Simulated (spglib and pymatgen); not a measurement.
Space group Pm-3m (No. 221); a = b = c = 4.730 Å, α = β = γ = 90.00°

```tsv
atom	site	symmetry	x	y	z
Er	3c	4/mm.m	0.0000	0.5000	0.5000
In	1a	m-3m	0.0000	0.0000	0.0000
N	1b	m-3m	0.5000	0.5000	0.5000
```

Expand the sites to the full conventional cell.

5 atoms, in fractional coordinates:

```
atom       x       y       z
----  ------  ------  ------
Er    0.0000  0.5000  0.5000
Er    0.5000  0.0000  0.5000
Er    0.5000  0.5000  0.0000
In    0.0000  0.0000  0.0000
N     0.5000  0.5000  0.5000
```

Structure: Materials Project mp-31058, relaxed with DFT. Analysis: spglib and pymatgen, 0.01 Å.
